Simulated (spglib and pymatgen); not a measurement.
Space group C2 (No. 5); a = 8.813 Å, b = 9.283 Å, c = 6.351 Å, α = 90.00°, β = 133.46°, γ = 90.00°

```tsv
atom	site	symmetry	x	y	z
Ba	2b	2	0.5000	0.2490	0.5000
Yb	2a	2	0.0000	0.9943	0.0000
Fe	4c	1	0.2354	0.6174	0.2149
Fe	4c	1	0.0231	0.3768	0.2717
O	4c	1	0.2871	0.4684	0.4963
O	4c	1	0.3035	0.0110	0.0909
O	2a	2	0.0000	0.2579	0.0000
O	2a	2	0.0000	0.7517	0.0000
O	2b	2	0.5000	0.7539	0.5000
```

### Question
List the spots of the zero-order Laue zone for the beam along [112].

### Answer
one of each Friedel pair, out to 0.59 1/Å (kinematic intensities, thin crystal, no double diffraction; above 0.5 % of the strongest):

| hkl | g (1/Å) | d (Å) | I (%) |
|---|---|---|---|
| 1 -1 0 | 0.190 | 5.268 | 2.6 |
| 1 1 -1 | 0.191 | 5.238 | 1.7 |
| 0 2 -1 | 0.306 | 3.271 | 41 |
| 3 -1 -1 | 0.372 | 2.686 | 61 |
| 3 1 -2 | 0.374 | 2.674 | 38 |
| 2 -2 0 | 0.380 | 2.634 | 56 |
| 2 2 -2 | 0.382 | 2.619 | 54 |
| 4 0 -2 | 0.454 | 2.203 | 10.0 |
| 1 -3 1 | 0.472 | 2.120 | 1.1 |
| 1 3 -2 | 0.473 | 2.114 | 6.2 |
| 4 -2 -1 | 0.546 | 1.832 | 18 |
| 4 2 -3 | 0.549 | 1.822 | 17 |
| 3 -3 0 | 0.570 | 1.756 | 27 |
| 3 3 -3 | 0.573 | 1.746 | 26 |
| 5 -1 -2 | 0.587 | 1.704 | 24 |
| 5 1 -3 | 0.588 | 1.699 | 17 |

Structure: Materials Project mp-1104197, relaxed with DFT. By spglib and pymatgen, symprec 0.01 Å.
